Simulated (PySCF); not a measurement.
Gas-phase reaction: 2 GeCl₄ + 3 H₂ = 2 GeH₃Cl + 6 Cl

Energies from PySCF, thermal terms from the rigid-rotor harmonic-oscillator model, ideal gas at 1 bar. † marks an energy on the PBE0/def2-TZVP geometry and frequencies; other levels use their own. 6-31G* has spherical d functions here. Open shells (unrestricted): Cl (multiplicity 2); the rest are closed-shell singlets. Spin-orbit splitting is ignored; it lowers the true energy and changes the entropy of Cl. B3LYP is the form with VWN-RPA correlation. Ge: all electrons, no relativistic terms.

r2SCAN/def2-TZVP† gives ΔH°(298 K) = 1643 kJ.

**Question.** What do HF/6-31G*, PBE0/def2-QZVP†, B3LYP/6-31G* give?

**Answer.** HF/6-31G*: 1002 kJ; PBE0/def2-QZVP†: 1589 kJ; B3LYP/6-31G*: 1467 kJ. For scale, ΔH°(298 K) is 1643 kJ at this level, 1635 kJ at ωB97M-V/def2-TZVP†, and runs from 1002 to 1872 kJ over the 20 levels computed.
